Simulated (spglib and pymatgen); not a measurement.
**Li2MgH2N2: one structure**

Space group Pbcn (No. 60); a = 5.1368 Å, b = 9.7679 Å, c = 5.2360 Å, α = β = γ = 90.00°

```json
[
 {"atom": "Li", "site": "4c", "symmetry": ".2.", "x": "0.0000", "y": "0.2542", "z": "0.2500"},
 {"atom": "Li", "site": "4c", "symmetry": ".2.", "x": "0.0000", "y": "0.0119", "z": "0.2500"},
 {"atom": "Mg", "site": "4c", "symmetry": ".2.", "x": "0.0000", "y": "0.7387", "z": "0.2500"},
 {"atom": "H", "site": "8d", "symmetry": "1", "x": "0.1668", "y": "0.4431", "z": "0.0501"},
 {"atom": "N", "site": "8d", "symmetry": "1", "x": "0.2281", "y": "0.1427", "z": "0.4972"}
]
```

### Question
List the spots of the zero-order Laue zone for the beam along [111].

### Answer
one of each Friedel pair, out to 0.88 1/Å (kinematic intensities, thin crystal, no double diffraction; above 0.5 % of the strongest):

```tsv
hkl	g (1/Å)	d (Å)	I (%)
1 -1 0	0.220	4.546	8.4
1 -2 1	0.341	2.932	58
0 2 -2	0.433	2.307	11
2 -2 0	0.440	2.273	9.0
1 1 -2	0.441	2.269	1.1
2 -1 -1	0.446	2.244	0.8
1 -3 2	0.527	1.896	6.6
2 0 -2	0.545	1.833	100
1 2 -3	0.639	1.565	17
3 -2 -1	0.648	1.544	13
3 -3 0	0.660	1.515	9.3
3 -1 -2	0.705	1.418	0.8
1 -4 3	0.731	1.369	1.3
3 -4 1	0.738	1.354	1.7
2 -5 3	0.861	1.161	0.9
2 2 -4	0.882	1.134	1.4
```

The structure is the DFT-relaxed one (GGA, GGA+U or r2SCAN) of Materials Project entry mp-1193106. By spglib and pymatgen, symprec 0.01 Å.
